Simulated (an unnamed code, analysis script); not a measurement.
# MnSe: spin spirals and exchange, part 2 of 2

Does a spiral lie below the collinear start of MnSe, and how stiff are the moments?

unnamed code; PBE with U = 4 eV on Mn d (ortho-atomic projectors), PAW set soft_1.

So far. Step 5 (q = (0.25, 0.25, 0.25)): The energy of the cell lies 33.5 meV below that at q = 0, and the largest moment is 4.51 μB against 4.56 μB.

The database entry behind the starting cell differs from later determinations by our own check (about 0.4 % short), so it need not match the best structure at ambient conditions.

**6. q = (0.5, 0, 0.5)**

Level of this step: unnamed-code DFT, spin spiral by the generalised Bloch theorem, no spin-orbit coupling; PBE+U, PAW set soft_1; PAW set soft_1 (unnamed code).

File input.yaml:

```yaml
crystal:
  lattice:
    - [0.0, 2.72, 2.72]
    - [2.72, 0.0, 2.72]
    - [2.72, 2.72, 0.0]
  atoms:
    - { symbol: Mn, position: [0.0, 0.0, 0.0], spin: 4.56, spin_axis: [1.0, 0.0, 0.0] }
    - { symbol: Se, position: [0.5, 0.5, 0.5] }
kpoints:
  mp_grid: { grid: [8, 8, 8] }
hamiltonian:
  xc: pbe
  hubbard:
    projectors: ortho-atomic
    sites: [{ species: Mn, l: d, u_eff: 4.0 }]
  pseudopotentials: { kind: paw, paw: { folder: soft_1 } }
scf:
  occupations: { method: fermi_dirac, width: 0.02 }
  max_iter: 120
  convergence: { dr2_threshold: 1.0e-08 }
basis:
  ecutwfc: 420.0
magnetization:
  noncollinear: true
  spin_spiral: { q: [0.5, 0.0, 0.5] }
checkpoint:
  read: start
```

On the command line:

```bash
> dft run input.yaml --threads 1 --pin off --max-ram 2816MiB --backend cpu --events-out ev --progress --plain --runs-dir out
```

Numbers of over 12 decimals in the logs are rounded to 6 here.

What it wrote:

```text
[...]
Crystal: 2 atoms, lattice volume = 40.247 Å³
Basis set: ecut = 420 eV, 749 PW (Γ)
Bands: 40, of which v1, the nominal top of the filled ones, is band 31 counted from 1 (30 counted from 0)
Symmetry: 1 space group operations
k-points: 512
[...]
SCF iter   6: F=-9367.842201 eV  HF=-9367.842201 eV  |F-HF|=2.29e-8  |Δ(HF+E_count)|=   1.04e-6  Δρ=8.27e-6  dr2=8.83e-9  dr2_m=9.28e-9  ethr=3.23e-11  |M|=4.36e0 ∫|m|=4.87e0 μB  |m|>n=0.0e0 m-floor=0.0e0 τ_xc=3.0e-2 mc-row=0.0e0  ⟨swp⟩=4.4  Hψ=70886  notcnv=0
SCF 1 converged in 6 iterations: F = -9367.842201 eV  dr2 = 8.83e-9
[...]
SCF converged after 6 iterations
Magnetization: |M| = 4.3619 μB,  M = (+4.3619, +0.0000, -0.0000) μB
Absolute magnetization: 4.8735 μB (∫|m|, with the PAW one-centre terms)
  site 0: m = (+4.5370, +0.0000, -0.0000) μB, |m| = 4.5370 μB  (R = 1.12 Å)
  site 1: m = (+0.0250, +0.0000, +0.0000) μB, |m| = 0.0250 μB  (R = 1.12 Å)
Free energy (F): -9367.842201 eV
[...]
Internal energy: -9367.842193 eV  (E = F + TS)
E sigma→0 (E₀):  -9367.842197 eV
Entropy (-TS):   -0.000008 eV (-0.004 meV/atom)
Fermi energy:    10.864003 eV
[...]
```

The job ended after 4.6 min (1 thread of Arm Neoverse V2, shared host; peak memory 2 GiB).

The energy of the cell lies 13.5 meV below that at q = 0, and the largest moment is 4.54 μB against 4.56 μB.

**7. q = (0.5, 0.5, 0.75)**

input.yaml: that of step 6 with these lines changed.

```diff
@@ -24,3 +24,3 @@
   noncollinear: true
-  spin_spiral: { q: [0.5, 0.0, 0.5] }
+  spin_spiral: { q: [0.5, 0.5, 0.75] }
 checkpoint:
```

What it wrote:

```text
[...]
Crystal: 2 atoms, lattice volume = 40.247 Å³
Basis set: ecut = 420 eV, 749 PW (Γ)
Bands: 40, of which v1, the nominal top of the filled ones, is band 31 counted from 1 (30 counted from 0)
Symmetry: 1 space group operations
k-points: 512
[...]
SCF iter   8: F=-9367.862391 eV  HF=-9367.862391 eV  |F-HF|=2.09e-9  |Δ(HF+E_count)|=   7.57e-9  Δρ=2.07e-6  dr2=3.18e-11  dr2_m=6.52e-10  ethr=3.23e-11  |M|=4.14e0 ∫|m|=4.81e0 μB  |m|>n=0.0e0 m-floor=0.0e0 τ_xc=5.6e-2 mc-row=0.0e0  ⟨swp⟩=3.5  Hψ=54048  notcnv=0
SCF 1 converged in 8 iterations: F = -9367.862391 eV  dr2 = 3.18e-11
[...]
SCF converged after 8 iterations
Magnetization: |M| = 4.1405 μB,  M = (+4.1405, -0.0000, -0.0000) μB
Absolute magnetization: 4.8116 μB (∫|m|, with the PAW one-centre terms)
  site 0: m = (+4.4997, -0.0000, -0.0000) μB, |m| = 4.4997 μB  (R = 1.12 Å)
  site 1: m = (-0.0132, -0.0000, +0.0000) μB, |m| = 0.0132 μB  (R = 1.12 Å)
Free energy (F): -9367.862391 eV
[...]
Internal energy: -9367.862391 eV  (E = F + TS)
E sigma→0 (E₀):  -9367.862391 eV
Fermi energy:    11.158736 eV
[...]
```

Elapsed: 5.9 min, on 1 thread; peak memory 2 GiB.

The energy of the cell lies 33.7 meV below that at q = 0, and the largest moment is 4.50 μB against 4.56 μB.

3 more runs differ from these in the same keys alone and are tabled below.

**8. A run with settings changed**

A test of how the program answers to a changed input.

input.yaml, the sections that differ from step 7:

```yaml
crystal:
  lattice:
    - [0.0, 2.72, 2.72]
    - [2.72, 0.0, 2.72]
    - [2.72, 2.72, 0.0]
  atoms:
    - { symbol: Mn, position: [0.0, 0.0, 0.0], spin: 4.56, spin_axis: [0, 0, 1] }
    - { symbol: Se, position: [0.5, 0.5, 0.5] }
scf:
  occupations: { method: fermi_dirac, width: 0.02 }
  max_iter: 80
  convergence: { dr2_threshold: 1.0e-08 }
# kpoints, hamiltonian, basis, magnetization: as in step 7
# checkpoint: removed
```

On the command line:

```bash
> dft run input.yaml --threads 4 --pin off --max-ram 11264MiB --backend cpu --events-out ev --progress --plain --runs-dir out
```

What it wrote:

```text
Error: inconsistent input (magnetization.spin_spiral, crystal.atoms[].spin_axis): no atom starts with a moment across z, which is what a spiral turns (a moment without a spin_axis starts along z); type a spin_axis across z, or at a slant to it for a cone
```

Wall time 0.03 s (4 threads); peak memory 0.035 GiB.

The run ended with an error.

The program's message: “Error: inconsistent input (magnetization.spin_spiral, crystal.atoms[].spin_axis): no atom starts with a moment across z, which is what a spiral turns (a moment without a spin_axis starts along z); typ …”

The change that led to it: crystal = "atoms' starts".

**9. E(q)**

| q (reciprocal lattice) | path length (1/Å) | E(q) − E(0) (meV a magnetic atom) | \|m\| Mn no. 1 (μB) |
| --- | --- | --- | --- |
| (0, 0, 0) | 0.000 | 0.00 | 4.56 |
| (0.25, 0, 0.25) | 0.577 | -29.70 | 4.52 |
| (0.5, 0, 0.5) | 1.155 | -13.50 | 4.54 |
| (0.5, 0.25, 0.5) | 1.655 | -33.70 | 4.50 |
| (0.5, 0.5, 0.75) | 2.233 | -33.70 | 4.50 |
| (0.25, 0.25, 0.5) | 2.733 | -41.23 | 4.49 |
| (0, 0, 0) | 3.549 | 0.00 | 4.56 |
| (0.25, 0.25, 0.25) | 4.050 | -33.46 | 4.51 |
| (0.5, 0.5, 0.5) | 4.550 | -45.18 | 4.47 |

**10. What came out**

```json
{
 "lowest point of the path": "q = (0.5, 0.5, 0.5), -45.2 meV a magnetic atom from q = 0",
 "highest point": "0 meV a magnetic atom"
}
```

The state at q = (0.5, 0.5, 0.5) lies 45.2 meV a magnetic atom below the ferromagnetic start, so that start is not the lowest state; a flat spiral with q made of halves, on one magnetic atom a cell, is a collinear order of a doubled cell. The moments change by at most 3 % from their size at q = 0, so they are well localised. No spin model is given, since the independent points are too few for the number of shells that the script fitted. The 8 spiral runs took 40 min of wall time, added up.

[Logs and program files are shortened in this print: banners, set-up blocks, solver, clock and traceback lines can be left out without a mark of their own.]

[Logs are printed without paths, hosts, clocks, repeated set-up lines and the standing remarks that a program may print on its own settings, such as how far it seeks lower states.]

[Hosts, paths, dates, database ids (printed as entryN), source tags and the programs' standing remarks are cut or masked in the printed files.]
